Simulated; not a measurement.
**Quick settings and what they miss: CdAg (P1, 2 atoms in the cell)**

Self-consistent single point.

```xyz
2
Lattice="4.7595 0.0000 0.0000 0.0000 1.4754 2.7002 0.0000 -1.4754 2.7002" Properties=species:S:1:pos:R:3 pbc="T T T"
Cd     2.3202    -0.0042     3.6078
Ag     0.0595     0.0042     1.7927
```

Level of theory: LDA (PW92), PAW files made with PBE (plane waves).

Base settings: basis.ecutwfc = 30.9 Ry; kpoints.mp_grid.grid = 7 13 13; hamiltonian.xc = lda; hamiltonian.pseudopotentials = {kind: paw} (the program's default PAW files); scf.occupations.method = cold; scf.occupations.width = 0.02 Ry.

Tight run (finer mesh or higher cutoff; not a proven limit): basis.ecutwfc: 30.9 Ry → 43.4 Ry; kpoints.mp_grid.grid: 7 13 13 → 10 18 18; scf.convergence.dr2_threshold: default (1e-07 eV) → 1e-09 eV. It gave Fermi level (on the code's own zero) 15.73 eV; pressure -6.41 GPa; largest force (vector length) 0.476 eV/Å.

Quick runs, as changes from the base:
- A: the base itself
- B: basis.ecutwfc: 30.9 Ry → 15.4 Ry; kpoints.mp_grid.grid: 7 13 13 → 2 2 2; scf.convergence.dr2_threshold: default (1e-07 eV) → 0.0001 eV
- C: basis.ecutwfc: 30.9 Ry → 15.4 Ry; kpoints.mp_grid.grid: 7 13 13 → 8 8 8; scf.occupations.method: cold → gaussian; scf.occupations.width: 0.02 Ry → 0.0367 Ry; kpoints.mp_grid.shift: default → 0.5 0.5 0.5
- D: basis.ecutwfc: 30.9 Ry → 15.4 Ry; kpoints.mp_grid.grid: 7 13 13 → 4 4 4
- E: basis.ecutwfc: 30.9 Ry → 24.6 Ry; kpoints.mp_grid.grid: 7 13 13 → 2 2 2
- F: basis.ecutwfc: 30.9 Ry → 18.4 Ry; kpoints.mp_grid.grid: 7 13 13 → 1 1 1; scf.convergence.dr2_threshold: default (1e-07 eV) → 0.001 eV

Energies are extrapolated to zero smearing width, which holds to low order in the width alone.

The count of work is k-points × plane waves × bands × iterations; it is no time. 

Pressures in the table are the program's without its Pulay estimate, at a fixed set of plane waves; the tight run's value above holds the estimate.

The starting cell comes from a database of computed structures (which also holds hypothetical and non-ambient phases and stackings), without a prior relaxation at this level. Its atoms were displaced at random from the sites of space group no. 38. In the base run, with a pressure of about -6 GPa the cell is away from its equilibrium volume at this level.

```
run  energy less tight (meV/atom)  pressure less tight (GPa)  largest miss in a force vector (eV/Å)  count of work / tight
---  ----------------------------  -------------------------  -------------------------------------  ---------------------
A                            -0.4                      -0.02                                  0.003                   0.20
B                          6618.8                    -255.78                                  0.262                0.00087
C                          5554.2                    -258.09                                  0.422                  0.028
D                          5539.2                    -259.05                                  0.425                 0.0039
E                           987.3                       2.39                                  0.270                 0.0022
F                         -2669.0                    -111.40                                  0.355                 8.1e-5
```

Among the runs at the tight run's level, the energy misses run from 0.4 to 6618.8 meV/atom.

Keys are those of the program.
